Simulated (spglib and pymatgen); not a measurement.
Ba$_{3}$ZnIr$_{2}$O$_{9}$: hexagonal, a = 5.8598 Å, b = 5.8598 Å, c = 14.4781 Å, α = 90.00°, β = 90.00°, γ = 120.00°.

Compute d for (032) and (331) and their interplanar angle.

d(032) = 1.647 Å, d(331) = 0.974 Å, angle between normals 31.1°; both lie in the zone [-1 2 -3].

Give the spacings of the planes (212) and (-1 0 2) and the angle between them.

d(212) = 1.854 Å, d(-1 0 2) = 4.155 Å, angle between normals 126.9°; both lie in the zone [2 -6 1].

Give the spacings of the planes (223) and (311) and the angle between them.

d(223) = 1.402 Å, d(311) = 1.401 Å, angle between normals 19.4°; both lie in the zone [-1 7 -4].

The structure is the DFT-relaxed one (GGA, GGA+U or r2SCAN) of Materials Project entry mp-542939. Worked out with spglib and pymatgen to 0.01 Å.
